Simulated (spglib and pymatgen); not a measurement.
# CrCuSe₂: a form to analyse

```
CELL_PARAMETERS angstrom
      1.87422     1.08208     6.36881
     -1.87422     1.08208     6.36881
      0.00000    -2.16416     6.36881
ATOMIC_POSITIONS crystal
  Cr 0.00064 0.00064 0.00064
  Cu 0.85721 0.85721 0.85721
  Se 0.73467 0.73467 0.73467
  Se 0.25548 0.25548 0.25548
```

**Question.** Compute the reciprocal basis b1, b2, b3 (a_i·b_j = 2π δ_ij).

**Answer.** rows in 1/Å:
```
 1.6762   0.9678   0.3289
-1.6762   0.9678   0.3289
 0.0000  -1.9355   0.3289
```

Zone volume 3.201 Å⁻³.

**Question.** Reduce the Γ-centred 14×14×14 Monkhorst–Pack mesh by symmetry and time reversal: how many points are left?

**Answer.** 288 of 2744.

Coordinates from mp-568587 of the Materials Project (computed, not measured). By spglib and pymatgen, symprec 0.01 Å.
